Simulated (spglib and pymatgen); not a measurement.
Space group Pnma (No. 62); a = 14.4281 Å, b = 9.8450 Å, c = 9.1835 Å, α = β = γ = 90.00°

```
atom  site  symmetry       x       y       z
----  ----  --------  ------  ------  ------
K       8d         1  0.1734  0.0029  0.9449
Nd      4c       .m.  0.0058  0.2500  0.4183
I       4c       .m.  0.1815  0.2500  0.6297
I       8d         1  0.0779  0.5462  0.3314
I       4c       .m.  0.0074  0.2500  0.0658
I       4c       .m.  0.2919  0.2500  0.1647
```

The cell is strained by +3 % along [110]; perpendicular directions and fractional coordinates are kept.

Q: What space group results, and how do the sites split?

A: Monoclinic, point group 2/m (order 4, from 8), Pearson symbol mP32. Sites in one of the equivalent settings:

Space group P2₁/c (No. 14); a = 9.9397 Å, b = 9.1835 Å, c = 14.7248 Å, α = 90.00°, β = 91.58°, γ = 90.00°

```tsv
atom	site	symmetry	x	y	z
K	4e	1	0.0029	0.4449	0.3266
K	4e	1	0.4971	0.4449	0.3266
Nd	4e	1	0.7500	0.4183	0.0058
I	4e	1	0.2500	0.1297	0.3185
I	4e	1	0.0462	0.3314	0.0779
I	4e	1	0.4538	0.3314	0.0779
I	4e	1	0.7500	0.0658	0.0074
I	4e	1	0.2500	0.6647	0.2081
```

Coordinates from mp-1211886 of the Materials Project (computed, not measured). By spglib and pymatgen, symprec 0.01 Å.
